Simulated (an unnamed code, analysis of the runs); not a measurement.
# Conductance against length: chain of 1 thiophene ring with direct metal-carbon ends, between Au (111) faces with adatoms, and longer members, part 2 of 4

Aim: the decay constant of the conductance with molecular length.

unnamed code; DFT PBE, plane waves, PAW; relaxation of a junction, electrodes held but for their tips (the session's first sound run).

So far. Step 2 (Relaxation of the scattering region, 81 atoms, units 1): The largest force component on a free atom ends at 0.006 eV/Å, under the limit of 0.05. The apex atoms end 6.42 Å apart, and their nearest bridge atoms lie at 2.00 Å (Au–C) and 2.00 Å (Au–C).

### Step 3. The open system, 81 atoms, units 1

This step: DFT PBE, plane waves, PAW; transmission of a junction between electrodes (unnamed code).

The cell is now read as a scatterer between two semi-infinite leads, named by two sites one period apart. The scattering states in its self-consistent potential are matched to the leads' states at each energy. A mesh across the current samples the surface zone of the faces.

input.yaml

```yaml
crystal:
  lattice:
    - [8.8246926292, 0.0, 0.0]
    - [4.4123463146, 7.6424079975, 0.0]
    - [0.0, 0.0, 27.6749700558]
  atoms:
    - { symbol: Au, position: [0.722222222, 0.722222222, -1.0e-10] }
    - { symbol: Au, position: [0.722222222, 0.055555556, -1.0e-10] }
    - { symbol: Au, position: [0.722222222, 0.388888889, -1.0e-10] }
    - { symbol: Au, position: [0.055555556, 0.722222222, -1.0e-10] }
    - { symbol: Au, position: [0.0555555555, 0.055555556, -1.0e-10] }
    - { symbol: Au, position: [0.0555555555, 0.388888889, -1.0e-10] }
    - { symbol: Au, position: [0.388888889, 0.722222222, -1.0e-10] }
    - { symbol: Au, position: [0.3888888885, 0.055555556, -1.0e-10] }
    - { symbol: Au, position: [0.388888889, 0.388888889, -1.0e-10] }
    - { symbol: Au, position: [0.8333333335, 0.833333333, 0.0867851749] }
    - { symbol: Au, position: [0.833333333, 0.166666667, 0.0867851749] }
    - { symbol: Au, position: [0.833333333, 0.5, 0.0867851749] }
    - { symbol: Au, position: [0.166666667, 0.833333333, 0.0867851749] }
    - { symbol: Au, position: [0.1666666665, 0.166666667, 0.0867851749] }
    - { symbol: Au, position: [0.166666667, 0.5, 0.0867851749] }
    - { symbol: Au, position: [0.5, 0.833333333, 0.0867851749] }
    - { symbol: Au, position: [0.5, 0.166666667, 0.0867851749] }
    - { symbol: Au, position: [0.5, 0.5, 0.0867851749] }
    - { symbol: Au, position: [0.9444444445, 0.944444444, 0.1735703499] }
    - { symbol: Au, position: [0.944444444, 0.277777778, 0.1735703499] }
    - { symbol: Au, position: [0.9444444445, 0.611111111, 0.1735703499] }
    - { symbol: Au, position: [0.277777778, 0.944444444, 0.1735703499] }
    - { symbol: Au, position: [0.277777778, 0.277777778, 0.1735703499] }
    - { symbol: Au, position: [0.277777778, 0.611111111, 0.1735703499] }
    - { symbol: Au, position: [0.6111111115, 0.944444444, 0.1735703499] }
    - { symbol: Au, position: [0.611111111, 0.277777778, 0.1735703499] }
    - { symbol: Au, position: [0.611111111, 0.611111111, 0.1735703499] }
    - { symbol: Au, position: [0.0555555555, 0.055555556, 0.2603555249] }
    - { symbol: Au, position: [0.0555555555, 0.388888889, 0.2603555249] }
    - { symbol: Au, position: [0.055555556, 0.722222222, 0.2603555249] }
    - { symbol: Au, position: [0.3888888885, 0.055555556, 0.2603555249] }
    - { symbol: Au, position: [0.388888889, 0.388888889, 0.2603555249] }
    - { symbol: Au, position: [0.388888889, 0.722222222, 0.2603555249] }
    - { symbol: Au, position: [0.722222222, 0.055555556, 0.2603555249] }
    - { symbol: Au, position: [0.722222222, 0.388888889, 0.2603555249] }
    - { symbol: Au, position: [0.722222222, 0.722222222, 0.2603555249] }
    - { symbol: Au, position: [0.497253599, 0.5035710897, 0.3405714615] }
    - { symbol: C, position: [0.5522891532, 0.5006323288, 0.4109389227] }
    - { symbol: C, position: [0.6979489968, 0.5001628128, 0.4312210353] }
    - { symbol: C, position: [0.6981118096, 0.4998371872, 0.4819937896] }
    - { symbol: C, position: [0.552921482, 0.4993676712, 0.5022759021] }
    - { symbol: S, position: [0.418134535, 0.5, 0.4566074124] }
    - { symbol: H, position: [0.8005859552, 0.5003203559, 0.4094306596] }
    - { symbol: H, position: [0.8009063111, 0.4996796441, 0.5037841653] }
    - { symbol: Au, position: [0.5008246887, 0.4964289103, 0.5726433634] }
    - { symbol: Au, position: [0.277777778, 0.277777778, 0.6528592999] }
    - { symbol: Au, position: [0.277777778, 0.611111111, 0.6528592999] }
    - { symbol: Au, position: [0.277777778, 0.944444444, 0.6528592999] }
    - { symbol: Au, position: [0.611111111, 0.277777778, 0.6528592999] }
    - { symbol: Au, position: [0.611111111, 0.611111111, 0.6528592999] }
    - { symbol: Au, position: [0.6111111115, 0.944444444, 0.6528592999] }
    - { symbol: Au, position: [0.944444444, 0.277777778, 0.6528592999] }
    - { symbol: Au, position: [0.9444444445, 0.611111111, 0.6528592999] }
    - { symbol: Au, position: [0.9444444445, 0.944444444, 0.6528592999] }
    - { symbol: Au, position: [0.388888889, 0.388888889, 0.7396444749] }
    - { symbol: Au, position: [0.388888889, 0.722222222, 0.7396444749] }
    - { symbol: Au, position: [0.3888888885, 0.055555556, 0.7396444749] }
    - { symbol: Au, position: [0.722222222, 0.388888889, 0.7396444749] }
    - { symbol: Au, position: [0.722222222, 0.722222222, 0.7396444749] }
    - { symbol: Au, position: [0.722222222, 0.055555556, 0.7396444749] }
    - { symbol: Au, position: [0.0555555555, 0.388888889, 0.7396444749] }
    - { symbol: Au, position: [0.055555556, 0.722222222, 0.7396444749] }
    - { symbol: Au, position: [0.0555555555, 0.055555556, 0.7396444749] }
    - { symbol: Au, position: [0.5, 0.5, 0.8264296499] }
    - { symbol: Au, position: [0.5, 0.833333333, 0.8264296499] }
    - { symbol: Au, position: [0.5, 0.166666667, 0.8264296499] }
    - { symbol: Au, position: [0.833333333, 0.5, 0.8264296499] }
    - { symbol: Au, position: [0.8333333335, 0.833333333, 0.8264296499] }
    - { symbol: Au, position: [0.833333333, 0.166666667, 0.8264296499] }
    - { symbol: Au, position: [0.166666667, 0.5, 0.8264296499] }
    - { symbol: Au, position: [0.166666667, 0.833333333, 0.8264296499] }
    - { symbol: Au, position: [0.1666666665, 0.166666667, 0.8264296499] }
    - { symbol: Au, position: [0.611111111, 0.611111111, 0.9132148249] }
    - { symbol: Au, position: [0.6111111115, 0.944444444, 0.9132148249] }
    - { symbol: Au, position: [0.611111111, 0.277777778, 0.9132148249] }
    - { symbol: Au, position: [0.9444444445, 0.611111111, 0.9132148249] }
    - { symbol: Au, position: [0.9444444445, 0.944444444, 0.9132148249] }
    - { symbol: Au, position: [0.944444444, 0.277777778, 0.9132148249] }
    - { symbol: Au, position: [0.277777778, 0.611111111, 0.9132148249] }
    - { symbol: Au, position: [0.277777778, 0.944444444, 0.9132148249] }
    - { symbol: Au, position: [0.277777778, 0.277777778, 0.9132148249] }
kpoints:
  mp_grid: { grid: [4, 4, 1] }
scf:
  occupations: { method: fermi_dirac, width: 0.1 }
hamiltonian:
  xc: pbe
output:
  transmission: { leads: [[72, 0]], e_range: [-0.7, 0.7], de: 0.035, kmesh: [4, 4] }
  dos: { projected: true, e_range: [-5, 4] }
  write_potential: true
  write_density: true
  volumetric_format: npy
```

Launch:

```bash
$ dft run input.yaml --threads 16 --pin off --max-ram 61440MiB --backend cuda --events-out ev --progress --plain --runs-dir out
```

Numbers of over 12 decimals in the logs are rounded to 6 here.

Output:

```text
[...]
Crystal: 81 atoms, lattice volume = 1866.453 Å³
Basis set: ecut = 420 eV, 36471 PW (Γ)
Bands: 858, of which v1, the nominal top of the filled ones, is band 715 counted from 1 (714 counted from 0)
Symmetry: 2 space group operations
[...]
k-points: 7 of 16 (time reversal used)
[...]
SCF iter   1: F=—  HF=-974980.144644 eV  |F-HF|=—  |Δ(HF+E_count)|=         —  Δρ=5.15e-3  dr2=2.18e1  ethr=1.77e-3  ⟨swp⟩=6.0  Hψ=23071  notcnv=0  defer=94
[...]
SCF iter   9: F=-974979.473734 eV  HF=-974979.473734 eV  |F-HF|=4.40e-8  |Δ(HF+E_count)|=   2.49e-8  Δρ=1.60e-6  dr2=7.08e-8  ethr=6.99e-12  ⟨swp⟩=14.0  Hψ=31174  notcnv=0
SCF 1 converged in 9 iterations: F = -974979.473734 eV  dr2 = 7.08e-8
[...]
transmission: 43 of 430 steps passed
transmission: 86 of 430 steps passed
[...]
transmission: 387 of 430 steps passed
[...]
SCF converged after 9 iterations
[...]
--- Transmission ---
  basis      : 595 plane waves across, 43 finite elements along
  points     : 10, standing for a mesh of 4 x 4
  on the GPU : 10 of these points
  filling    : by the input's occupations and mesh, since the crystals that have channels conduct as metals do. If one of these is a semiconductor, that mesh has misplaced its level
  energies   : 41 from -0.700000 to 0.700000 eV about the Fermi level, 0.035000 eV apart; the leads are filled to 0.000000 eV, and channels, transmission and decay are at 0.000000 eV
  crystal 0  : Au9, at the sites [72, 0], period 2.4018 Å, over 19.21 Å; its Hamiltonian steps by up to 24.8 meV
    offset         : up to 0.0000 Å between an atom of the period and one for which it stands
    filled         : 3.5 meV over the level at which it is neutral
    channels       : 7.687500e0 a spin
    conductance    : 8.8252e14 S/m² at 300 K; may be off by some 0.0 % by where its bands' edges are placed, 11.4 % from the k-mesh, 0.0 % from the distance to neutral
  junction   : crystal 0 to crystal 0, -0.50 to 24.77 Å
    transmission   : 2.953131e-1 a spin
    conductance    : 3.4526e13 S/m² at 300 K (3.8130e13 on every other point, 3.4458e13 on every other energy)
    error estimate : 0.2 % from the energy spacing and 1.5 % from band edges of the leads and from resonances (wavevectors taken as independent; lower de), 27.6 % from the k-mesh, 19.4 % from the steps of its leads' Hamiltonians or their offsets (lay more layers), 0.6 % from the distance to neutral
    resistance     : 2.7831e-2 Ω µm² beyond half of each lead's own
```

Run time: 2.7 min. Hardware: 1 × NVIDIA GB200 with 16 threads of Arm Neoverse V2, shared host; peak memory 16 GiB; 20 min of CPU time.

The column dr2 measures how far the density is from self-consistency, as an energy; F and HF (Harris–Foulkes) agree once it is small.

This step gave:

```yaml
energy_at_zero_smearing: -974978.9792 eV
transmission_at_the_energy_nearest_the_fermi_level_one_spin: 0.2953
step_of_the_lead_s_hamiltonian: 24.8 meV
conductance_of_the_junction: 0.3005 G₀
conductance_of_the_bulk_lead_a_3x3_cell_mean_over_the_mesh: 7.682 G₀
channels_of_the_bulk_lead_one_spin_mean_over_the_mesh: 7.688
```

Transmission, one spin against energy, zero at the Fermi level:

```
energy (eV)  transmission, one spin
     -0.700                   0.377
     -0.665                   0.383
     -0.630                   0.395
     -0.595                   0.418
     -0.560                   0.456
     -0.525                   0.516
     -0.490                   0.608
     -0.420                   0.939
     -0.385                    1.09
     -0.350                    1.13
     -0.315                    1.04
     -0.280                   0.903
     -0.245                   0.756
     -0.210                   0.632
     -0.175                   0.558
     -0.140                   0.460
     -0.105                   0.387
     -0.070                   0.340
     -0.035                   0.307
      0.000                   0.295
      0.035                   0.298
      0.070                   0.243
      0.105                   0.220
      0.140                   0.205
      0.175                   0.186
      0.210                   0.162
      0.245                   0.161
      0.280                   0.165
      0.315                   0.185
      0.350                   0.266
      0.385                    0.48
      0.420                   0.243
      0.490                   0.273
      0.525                   0.112
      0.560                  0.0995
      0.595                  0.0951
      0.630                  0.0923
      0.665                  0.0906
      0.700                  0.0885
```

The open channels of the lead, one spin by energy, zero at the Fermi level:

energy (eV), open channels of the lead, one spin and a bar from the least value:
```
   -0.700       5.62 
   -0.665       5.81 ###
   -0.595       5.81 ###
   -0.560       5.81 ###
   -0.490       5.81 ###
   -0.455       5.81 ###
   -0.420       6.56 ##############
   -0.350       6.56 ##############
   -0.315       7.31 #########################
   -0.280       7.69 ##############################
   -0.210       7.69 ##############################
   -0.175       7.69 ##############################
   -0.105       7.69 ##############################
   -0.070       7.69 ##############################
   -0.035       7.69 ##############################
    0.000       7.69 ##############################
    0.035       7.69 ##############################
    0.070       7.56 ############################
    0.105       7.69 ##############################
    0.175       7.69 ##############################
    0.210       7.31 #########################
    0.280       7.31 #########################
    0.315       7.31 #########################
    0.350       7.31 #########################
    0.420       7.31 #########################
    0.455       7.31 #########################
    0.490       7.31 #########################
    0.560       7.31 #########################
    0.595       7.31 #########################
    0.665       7.31 #########################
    0.700       7.31 #########################
```

The planar mean of the electrostatic potential energy, less the Fermi level oscillates, so the rows of the table below give means over windows of 2.45 Å about each position, cut where the curve ends. Its maxima inside the range that stand out by 2 % of the span (Å: eV): 1.3: 0.736, 3.6: 0.933, 5.9: 0.757, 10.5: 4.87, 14.7: 4.88, 19.2: 0.806, 21.6: 0.885, 24.1: 0.920, 26.5: 0.872. Its minima: 2.3: -16.0, 4.8: -16.2, 7.2: -16.0, 12.1: 2.96, 18.2: -15.8, 20.5: -16.2, 22.8: -16, 25.2: -16.2.

Planar mean of the electrostatic potential energy, less the Fermi level against z; means over each step:

```
z (Å)  planar mean of the electrostatic potential energy, less the Fermi level (eV)
 1.23                                                                         -7.99
 3.68                                                                         -8.01
 6.12                                                                         -7.88
 8.58                                                                        -0.965
11.03                                                                          3.79
13.47                                                                          3.47
15.93                                                                          3.10
18.38                                                                         -7.42
20.83                                                                         -7.77
23.28                                                                         -7.74
25.73                                                                         -7.79
```

By hand: the program gives 3.4526 × 10^13 S/m² over the cell's cross-section of 67.44 Å² = 6.744 × 10^-19 m², so one cell conducts 2.328 × 10^-5 S. Divided by G0 = 2e²/h = 7.748 × 10^-5 S this is 0.301 G0, a resistance of 42.9 kΩ.

The conductance is 0.301 G₀. The value hangs on where a semilocal functional puts the molecule's levels, which is known only roughly. The lead's Hamiltonian steps by 24.8 meV, which the program lets pass, though it counts in the error estimate. The largest term of the program's error estimate is 28 %, from the k-mesh.

### Step 4. Landauer integrals, 81 atoms

This step: Landauer integrals over the computed T(E), interpolated linearly between its energies (analysis of the runs above).

Conductance and thermopower are moments of T(E) over the thermal window; sliding the window along E stands for a gate that leaves T(E) rigid.

This step gave:

```yaml
conductance_at_300_k_interpolated_from_t_e: 0.2990 G₀
thermopower_at_300_k: 15.99 μV/K
lorenz_number_over_l0: 1.021
```

T(E) held rigid; rough near sharp steps of T(E). Conductance at 300 K against shift of the leads' level:

```
shift of the leads' level (eV)  conductance at 300 K (G₀)
                        -0.350                       1.04
                        -0.300                      0.951
                        -0.250                      0.787
                        -0.200                      0.628
                        -0.150                      0.499
                        -0.100                      0.399
                        -0.050                      0.335
                         0.000                      0.299
                         0.050                      0.267
                         0.100                      0.230
                         0.150                      0.200
                         0.200                      0.178
                         0.250                      0.174
                         0.300                      0.205
                         0.350                      0.280
```

T(E) held rigid; rough near sharp steps of T(E). The thermopower at 300 K by shift of the leads' level:

```
shift of the leads' level (eV)  thermopower at 300 K (μV/K)
                        -0.350                         1.48
                        -0.300                         19.6
                        -0.250                         30.1
                        -0.200                         33.1
                        -0.150                         33.7
                        -0.100                         30.3
                        -0.050                         21.9
                         0.000                         16.0
                         0.050                         19.7
                         0.100                         21.1
                         0.150                         18.5
                         0.200                         10.9
                         0.250                        -10.3
                         0.300                        -36.4
                         0.350                        -32.2
```

The two levels move by half the bias each and T(E) is held rigid. The current from the zero-bias T(E) by bias:

```
bias (V)  current from the zero-bias T(E) (μA)
   0.000                                     0
   0.100                                  2.32
   0.200                                  4.69
   0.300                                  7.25
   0.400                                  10.2
   0.500                                  13.6
   0.600                                  17.7
   0.700                                  22.5
   0.800                                  27.6
```

By hand, Mott's formula: S = −(π²k²T/3e) d ln T/dE, and π²k²T/3e = 7.33 μV/K × eV at 300 K. The computed T is 0.340 at -0.070 eV and 0.243 at +0.070 eV, so d ln T/dE ≈ -2.40 per eV and S ≈ 17.6 μV/K, against 16.0 from the integrals.

The thermopower is 16.0 μV/K. The Lorenz ratio is 1.02, where the Wiedemann-Franz law gives 1. These values rest on a semilocal level alignment and on the mesh across the current. Moving the level by up to 0.1 eV either way gives 16 to 30 μV/K.

(Continued in part 3 of 4.)

[Logs are printed without paths, hosts, clocks, repeated set-up lines and the standing remarks that a program may print on its own settings, such as how far it seeks lower states.]

[Hosts, paths, dates, database ids (printed as entryN), source tags and the programs' standing remarks are cut or masked in the printed files.]
